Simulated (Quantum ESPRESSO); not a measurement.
Input and output of a self-consistent single point for MnS (R3m, 4 atoms in the cell) (Quantum ESPRESSO).

Level of theory: PBE, SSSP 1.1.2 efficiency (PBE) pseudopotentials (plane waves; Quantum ESPRESSO).

The change in words: lattice scaled by 0.98; K_POINTS: automatic 4 4 4 0 0 0 → automatic 5 5 5 0 0 0. Reference geometry:
```
MnS
1.0
    5.24610     2.62305     2.62305
    2.62305     5.24610     2.62305
    2.62305     2.62305     5.24610
Mn S
2 2
Direct
  0.00275   0.00275   0.00275
  0.50000   0.50000   0.50000
  0.25000   0.25000   0.25000
  0.75000   0.75000   0.75000
```
Moments meant for the start (each program seeds them in its own way; μB, in the order of the atoms Mn Mn S S): 5.0 -5.0 0.0 0.0.

Reference input (self-consistent single point, DFT, PBE, plane waves, SSSP 1.1.2 efficiency (PBE) pseudopotentials): ecutwfc = 50 Ry; ecutrho = 400 Ry; occupations = smearing; smearing = fermi-dirac; degauss = 0.00147 Ry; nspin = 2; potentials = {Mn1: mn_pbe_v1.5.uspp.F.UPF, Mn2: mn_pbe_v1.5.uspp.F.UPF, S: s_pbe_v1.4.uspp.F.UPF}; K_POINTS = automatic 4 4 4 0 0 0; conv_thr = 1e-09 Ry; mixing_beta = 0.4. This run's input differs from it in these lines:

```diff
@@ -10,3 +10,3 @@
  ibrav = 0,
- celldm(1) = 12.1417437059,
+ celldm(1) = 11.8989088318,
  nat = 4,
@@ -40,3 +40,3 @@
 K_POINTS automatic
-4 4 4  0 0 0
+5 5 5  0 0 0
```

The program printed (abridged):

```
     Self-consistent Calculation

     iteration #  1     ecut=    50.00 Ry     beta= 0.40

     total energy              =    -470.44174577 Ry
     estimated scf accuracy    <       1.03599440 Ry

     total magnetization       =     0.00 Bohr mag/cell
     absolute magnetization    =     8.98 Bohr mag/cell

     iteration #  2     ecut=    50.00 Ry     beta= 0.40

     total energy              =    -470.72953230 Ry
     estimated scf accuracy    <       0.19659660 Ry

     total magnetization       =     0.00 Bohr mag/cell
     absolute magnetization    =     8.65 Bohr mag/cell

     iteration #  3     ecut=    50.00 Ry     beta= 0.40

   [... lines left out ...]

     total energy              =    -470.77797869 Ry
     estimated scf accuracy    <          3.3E-09 Ry

     total magnetization       =     0.00 Bohr mag/cell
     absolute magnetization    =     8.83 Bohr mag/cell

     iteration # 15     ecut=    50.00 Ry     beta= 0.40

     negative rho (up, down):  4.054E-06 7.937E-05

     Magnetic moment per site  (integrated on atomic sphere of radius R)
     atom   1 (R=0.167)  charge= 13.1333  magn=  4.0941
     atom   2 (R=0.168)  charge= 13.1779  magn= -4.1080
     atom   3 (R=0.167)  charge=  4.5225  magn= -0.0038
     atom   4 (R=0.167)  charge=  4.5430  magn=  0.0041
     End of self-consistent calculation

     the Fermi energy is    10.8581 ev

!    total energy              =    -470.77797869 Ry
     estimated scf accuracy    <          3.9E-10 Ry
     smearing contrib. (-TS)   =      -0.00000000 Ry
     internal energy E=F+TS    =    -470.77797869 Ry

     total magnetization       =     0.00 Bohr mag/cell
     absolute magnetization    =     8.83 Bohr mag/cell

     convergence has been achieved in  15 iterations

     negative rho (up, down):  4.054E-06 7.937E-05

     Forces acting on atoms (cartesian axes, Ry/au):

     atom    1 type  1   force =    -0.00503586   -0.00503586   -0.00503586
     atom    2 type  2   force =     0.00167456    0.00167456    0.00167456
     atom    3 type  3   force =     0.00157415    0.00157415    0.00157415
   [... lines left out ...]
     Total force =     0.010075     Total SCF correction =     0.000021
   [... lines left out ...]

     negative rho (up, down):  4.054E-06 7.937E-05
          total   stress  (Ry/bohr**3)                   (kbar)     P=       -3.31
  -0.00002248  -0.00002182  -0.00002182           -3.31       -3.21       -3.21
  -0.00002182  -0.00002248  -0.00002182           -3.21       -3.31       -3.21
  -0.00002182  -0.00002182  -0.00002248           -3.21       -3.21       -3.31

   JOB DONE.
```

The run converged in 15 iterations. Against the reference run the free energy falls by 22.9 meV/atom, the pressure goes from -4.34 to -0.33 GPa, the largest force goes from 0.201 to 0.224 eV/Å and the gap on the mesh goes from 0.964 to 0.869 eV.

The starting cell has typed, rounded lattice constants, without a prior relaxation at this level. Its lattice was rescaled by up to half a per cent. One atom was moved a little off its site on purpose. For this run, on top of that: lattice scaled by 0.98. The magnetic order is the one reached from the typed start; others were not searched systematically. Another mesh or the band path of this cell gives a smaller gap, so this value is not converged in the mesh.

Cost on one core of a shared machine: roughly 4 min.
